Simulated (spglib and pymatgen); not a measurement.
Film: Y(Sn3Ru2)2, I-42m (No. 121), a = b = 6.8724 Å, c = 9.8181 Å, α = β = γ = 90.00°.

Substrate: Al2O3, R-3c, hexagonal axes (No. 167), a = b = 4.8050 Å, c = 13.1162 Å, α = β = 90.00°, γ = 120.00°; face (001).

Find a small coincidence cell for low-index faces of Y(Sn3Ru2)2 on Al2O3 (001), and its misfit.

One answer among several that fit: lattice matching after Zur and McGill, cells up to 250 Å², about 3 % in length and 1 % in angle, strain as put on the film; geometry alone, chemistry at the interface ignored.

```tsv
film face	film meshes	substrate meshes	area (Å²)	side 1 (Å)	side 2 (Å)	angle (°)	strain 1 (%)	strain 2 (%)
(001)	5	12	239.9	9.61	25.43	79.1	-1.1	+2.6
(100)	none	–	–	–	–	–	–	–
(110)	5	12	239.9	9.61	25.43	79.1	-1.1	+1.6
(101)	none	–	–	–	–	–	–	–
```

Al2O3: Structure: Materials Project mp-1143, relaxed with DFT.

Coordinates from mp-639910 of the Materials Project (computed, not measured). Analysis: spglib and pymatgen, 0.01 Å.
